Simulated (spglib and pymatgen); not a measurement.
Input:

```xyz
32
Lattice="7.0697 0.0000 0.0000 0.2802 7.2995 0.0000 0.3964 0.2322 7.3767" Properties=species:S:1:pos:R:3 pbc="T T T"
K      0.9989     6.1498     5.1202
K      6.7474     1.3819     2.2564
K      4.9082     1.9979     5.8687
K      2.8381     5.5338     1.5079
H      1.9771     0.9305     0.0391
H      5.7692     6.6011     7.3376
H      2.9378     4.2950     5.8816
H      4.8086     3.2366     1.4950
H      5.4624     4.3639     3.5755
H      2.2839     3.1678     3.8011
H      3.7331     0.1161     3.6883
H      0.1401     3.6497     0.0000
P      4.5365     5.6544     5.1578
P      3.2098     1.8773     2.2188
P      1.1941     2.1931     5.8442
P      6.5522     5.3385     1.5325
O      0.2857     4.7903     0.3359
O      7.4607     2.7414     7.0408
O      2.2955     0.9219     1.5234
O      5.4508     6.6097     5.8533
O      7.4053     5.9926     2.5647
O      0.3410     1.5391     4.8119
O      5.5753     6.4492     0.9515
O      2.1710     1.0825     6.4251
O      3.5555     5.0554     6.2217
O      4.1908     2.4762     1.1550
O      5.6745     4.2157     2.1262
O      2.0718     3.3160     5.2504
O      5.3004     4.4130     4.5953
O      2.4459     3.1186     2.7814
O      4.0125     1.2363     3.3545
O      3.7338     6.2953     4.0222
```

Problem. What is the symmetry of this crystal? Give space group, standard cell and sites.

Solution. Triclinic, point group -1, Pearson symbol aP32; the primitive cell holds 32 atoms. Sites, in one of the equivalent choices of origin:

Space group P-1 (No. 2); a = 7.0697 Å, b = 7.3049 Å, c = 7.3910 Å, α = 88.08°, β = 86.93°, γ = 87.80°

```json
[
 {"atom": "K", "site": "2i", "symmetry": "1", "x": "0.9301", "y": "0.1796", "z": "0.3059"},
 {"atom": "K", "site": "2i", "symmetry": "1", "x": "0.3602", "y": "0.7516", "z": "0.2044"},
 {"atom": "H", "site": "2i", "symmetry": "1", "x": "0.2743", "y": "0.1273", "z": "0.0053"},
 {"atom": "H", "site": "2i", "symmetry": "1", "x": "0.6515", "y": "0.4370", "z": "0.2027"},
 {"atom": "H", "site": "2i", "symmetry": "1", "x": "0.2776", "y": "0.4176", "z": "0.5153"},
 {"atom": "H", "site": "1f", "symmetry": "-1", "x": "0.5000", "y": "0.0000", "z": "0.5000"},
 {"atom": "H", "site": "1c", "symmetry": "-1", "x": "0.0000", "y": "0.5000", "z": "0.0000"},
 {"atom": "P", "site": "2i", "symmetry": "1", "x": "0.4273", "y": "0.2476", "z": "0.3008"},
 {"atom": "P", "site": "2i", "symmetry": "1", "x": "0.1136", "y": "0.2752", "z": "0.7923"},
 {"atom": "O", "site": "2i", "symmetry": "1", "x": "0.0119", "y": "0.6548", "z": "0.0455"},
 {"atom": "O", "site": "2i", "symmetry": "1", "x": "0.3084", "y": "0.1197", "z": "0.2065"},
 {"atom": "O", "site": "2i", "symmetry": "1", "x": "0.0041", "y": "0.1901", "z": "0.6523"},
 {"atom": "O", "site": "2i", "symmetry": "1", "x": "0.2535", "y": "0.1206", "z": "0.8710"},
 {"atom": "O", "site": "2i", "symmetry": "1", "x": "0.5707", "y": "0.3343", "z": "0.1566"},
 {"atom": "O", "site": "2i", "symmetry": "1", "x": "0.2360", "y": "0.4316", "z": "0.7118"},
 {"atom": "O", "site": "2i", "symmetry": "1", "x": "0.3084", "y": "0.4153", "z": "0.3770"},
 {"atom": "O", "site": "2i", "symmetry": "1", "x": "0.5359", "y": "0.1549", "z": "0.4547"}
]
```

Coordinates from mp-24263 of the Materials Project (computed, not measured). Analysis: spglib and pymatgen, 0.01 Å.
